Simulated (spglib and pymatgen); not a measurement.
# Lu₂Ga₃Ni in Cm

Space group Cm (No. 8); a = 10.008 Å, b = 4.290 Å, c = 6.893 Å, α = γ = 90.00°, β = 132.24°

```csv
atom,site,symmetry,x,y,z
Lu,2a,m,0.4556,0.0000,0.7035
Lu,2a,m,0.0484,0.5000,0.2990
Ga,2a,m,0.1492,0.0000,0.6888
Ga,2a,m,0.1755,0.0000,0.1204
Ga,2a,m,0.3380,0.5000,0.9056
Ni,2a,m,0.3333,0.5000,0.2827
```

Decompose the zone-centre vibrations into irreducible representations and say which are IR or Raman active.

Point group m, 6 atoms in the primitive cell, 18 modes. Γ = 12A' + 6A''. Acoustic: 2A' + A''. IR active: 10A' + 5A''. Raman active: 10A' + 5A''. Silent: none. (Labels as in phonopy's character tables, standard setting.)

Coordinates from mp-1222400 of the Materials Project (computed, not measured). (spglib and pymatgen; tolerance 0.01 Å.)
